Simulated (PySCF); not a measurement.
Gas-phase reaction: GeF₄ + 3 GeH₄ ⇌ 4 GeH₃F

Method: PySCF energies (xtb for GFN2) plus ideal-gas RRHO corrections (1 bar). † marks an energy on the PBE0/def2-TZVP geometry and frequencies; other levels use their own. All species are closed-shell singlets. Ge: all electrons, no relativistic terms. The harmonic model lacks anharmonicity and excited electronic states, which grow with temperature; levels with a mode under 35 cm⁻¹ are left out.

ΔH° and ΔS° at 298 K: GFN2-xTB -144 kJ, 47 J/K; PBE/def2-TZVP† 27 kJ, 53 J/K; PBE0/def2-SVP† 33 kJ, 53 J/K; PBE0/def2-TZVP 30 kJ, 53 J/K; r2SCAN/def2-TZVP† 38 kJ, 53 J/K; LDA/def2-TZVP† 44 kJ, 53 J/K.

### Question
With the heat capacities included, give log10 K (1 bar) at 800, 1400, 1600, 1800, 2500 K from GFN2-xTB, PBE/def2-TZVP†, PBE0/def2-SVP†, PBE0/def2-TZVP, r2SCAN/def2-TZVP†, LDA/def2-TZVP†.

### Answer
| T (K) | GFN2-xTB | PBE/def2-TZVP† | PBE0/def2-SVP† | PBE0/def2-TZVP | r2SCAN/def2-TZVP† | LDA/def2-TZVP† |
|---|---|---|---|---|---|---|
| 800 | 11.9 | 0.9 | 0.5 | 0.7 | 0.2 | -0.2 |
| 1400 | 8.0 | 1.6 | 1.4 | 1.5 | 1.2 | 1.0 |
| 1600 | 7.3 | 1.7 | 1.5 | 1.6 | 1.3 | 1.2 |
| 1800 | 6.8 | 1.8 | 1.6 | 1.7 | 1.5 | 1.3 |
| 2500 | 5.7 | 2.0 | 1.9 | 1.9 | 1.8 | 1.6 |
